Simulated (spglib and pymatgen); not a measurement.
Total pair distribution g(r) of the ideal crystal, all pairs weighted alike, broadened by a Gaussian of σ = 0.08 Å:

```
r (Å) | g(r)
      1.5 |  0.00
      1.6 |  0.02
      1.7 | ### 0.27
      1.8 | ########### 1.09
      1.9 | ############## 1.47
      2.0 | ############### 1.49
      2.1 | ########## 1.07
      2.2 | #### 0.38
      2.3 |  0.04
      2.4 |  0.01
      2.5 | ## 0.17
      2.6 | ########### 1.09
      2.7 | #################### 2.00
      2.8 | ################### 1.97
      2.9 | ############################## 3.06
      3.0 | ############################# 2.93
      3.1 | ################### 1.89
      3.2 | ######### 0.92
      3.3 | ## 0.23
      3.4 | ## 0.21
      3.5 | ##### 0.52
      3.6 | ####### 0.75
      3.7 | ###### 0.57
      3.8 | ### 0.35
      3.9 | ### 0.33
      4.0 | ####### 0.70
      4.1 | ########### 1.11
      4.2 | ########### 1.11
      4.3 | ######## 0.81
      4.4 | #### 0.43
      4.5 | #### 0.38
      4.6 | ######## 0.80
      4.7 | ############ 1.19
      4.8 | ########### 1.12
      4.9 | ############### 1.57
      5.0 | ######################## 2.42
      5.1 | ###################### 2.21
      5.2 | ############ 1.24
      5.3 | ######## 0.81
      5.4 | ##### 0.47
      5.5 | ##### 0.52
      5.6 | ####### 0.76
      5.7 | ######### 0.87
      5.8 | ############## 1.45
      5.9 | ############ 1.25
      6.0 | ###### 0.62
```

### Question
Which structure gives this pair distribution?
A) Ba4Re2NiO12, R3m, hexagonal axes (No. 160), a = b = 5.8465 Å, c = 28.5903 Å, α = β = 90.00°, γ = 120.00°
B) Ba2NiMoO6, Fm-3m (No. 225), a = b = c = 8.1844 Å, α = β = γ = 90.00°
C) Ba3NiRu2O9, P6₃/mmc (No. 194), a = b = 5.7674 Å, c = 14.1454 Å, α = β = 90.00°, γ = 120.00°
D) BaYb2NiO5, Immm (No. 71), a = 3.7985 Å, b = 5.7170 Å, c = 10.8450 Å, α = β = γ = 90.00°

### Answer
A, Ba4Re2NiO12, R3m, hexagonal axes (No. 160), a = b = 5.8465 Å, c = 28.5903 Å, α = β = 90.00°, γ = 120.00°

Other candidates: Ba3NiRu2O9, DFT-relaxed, Materials Project mp-22363; Ba2NiMoO6, DFT-relaxed, Materials Project mp-552567; BaYb2NiO5, DFT-relaxed, Materials Project mp-18752.

Coordinates from mp-1228183 of the Materials Project (computed, not measured). By spglib and pymatgen, symprec 0.01 Å.
